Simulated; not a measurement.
Band structure of GeBiO3 (P1, 5 atoms in the cell).

```
CELL_PARAMETERS angstrom
      3.94791     0.00000     0.00000
      0.00000     3.94791     0.00000
      0.00000     0.00000     3.94791
ATOMIC_POSITIONS crystal
  Ge 0.49657 0.50677 0.50901
  Bi 0.99786 0.99811 0.99295
  O  0.52192 0.51023 0.99670
  O  0.99936 0.49133 0.50657
  O  0.48429 0.99356 0.49477
```

Method: r2SCAN, default PAW files made with PBE (plane waves).

Settings: kpoints.mp_grid.grid = 6 6 6; hamiltonian.xc = r2scan; hamiltonian.pseudopotentials = {kind: paw} (the program's default PAW files); scf.occupations.method = cold; scf.occupations.width = 0.1 eV; kpoints.band_path.npoints = 6.

The starting cell comes from a database of computed structures (which also holds hypothetical and non-ambient phases and stackings), without a prior relaxation at this level. Its atoms were displaced at random from the sites of space group no. 221. Spin-orbit coupling is off.

Levels in eV from the Fermi level, bands 21 to 28:
```tsv
point	21	22	23	24	25	26	27	28
Γ	-4.74	-4.66	-4.64	-3.37	3.01	3.06	3.09	6.81
X	-4.50	-4.43	-4.16	-1.22	1.03	1.87	1.89	6.87
M	-4.95	-4.88	-3.48	0.48	1.17	1.19	3.53	5.68
R	-3.51	-3.50	-3.49	2.63	2.63	2.65	3.99	4.03
```

Bands cross the Fermi level along this path, so the cell is metallic at this level.

Keys are those of the program.
